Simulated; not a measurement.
## W in Fd-3m

Space group Fd-3m, origin choice 1 (No. 227); a = 5.7564 Å, b = 5.7564 Å, c = 5.7564 Å, α = 90.00°, β = 90.00°, γ = 90.00°

```
atom  site  symmetry       x       y       z
----  ----  --------  ------  ------  ------
W       8a      -43m  0.0000  0.0000  0.0000
```

In a 2×2×2 supercell of the conventional cell, repeated periodically, the W atom at (0.0000, 0.0000, 0.0000) of the first cell is replaced by Sc; no atom relaxes.

### Question
Give the symmetry of the changed crystal and its independent sites.

### Answer
Cubic, point group -43m (order 24, from 48), Pearson symbol cP64. Geometry alone; nothing is said of energy. Sites in one of the equivalent settings:

Space group P-43m (No. 215); a = 11.5128 Å, b = 11.5128 Å, c = 11.5128 Å, α = 90.00°, β = 90.00°, γ = 90.00°

| atom | site | symmetry | x | y | z |
|---|---|---|---|---|---|
| W | 12i | ..m | 0.0000 | 0.2500 | 0.2500 |
| W | 12i | ..m | 0.2500 | 0.2500 | 0.5000 |
| W | 4e | .3m | 0.1250 | 0.1250 | 0.1250 |
| W | 12i | ..m | 0.1250 | 0.1250 | 0.6250 |
| W | 12i | ..m | 0.1250 | 0.3750 | 0.3750 |
| W | 4e | .3m | 0.6250 | 0.6250 | 0.6250 |
| Sc | 1a | -43m | 0.0000 | 0.0000 | 0.0000 |
| W | 3d | -42.m | 0.0000 | 0.0000 | 0.5000 |
| W | 3c | -42.m | 0.0000 | 0.5000 | 0.5000 |
| W | 1b | -43m | 0.5000 | 0.5000 | 0.5000 |

Relaxed structure: PBEsol, not spin-polarised, no dispersion term. This is a model phase: the elements were set into a structure type, and it need not exist. Worked out with spglib and pymatgen to 0.01 Å.
